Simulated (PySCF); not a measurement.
Gas-phase reaction: C4H6 (butadiene) + 2 C2H5OH = C4H10 (isobutane) + 2 CH3CHO (ethanal)

Computed with PySCF and rigid-rotor harmonic-oscillator thermochemistry at 1 bar. The comparison is the NASA 1993 polynomial table, which mixes measured and estimated data. † marks an energy on the PBE0/def2-TZVP geometry and frequencies; other levels use their own. MP2 freezes the core. 6-31G* has spherical d functions here. All species are closed-shell singlets. MP2 isn't extrapolated to the basis-set limit.

HF/6-31G* gives ΔH°(298 K) = -166.3 kJ.

### Question
What does MP2/def2-SVP† give, and where does the table lie?

### Answer
MP2/def2-SVP†: -158.9 kJ. Table: -107.5 kJ.
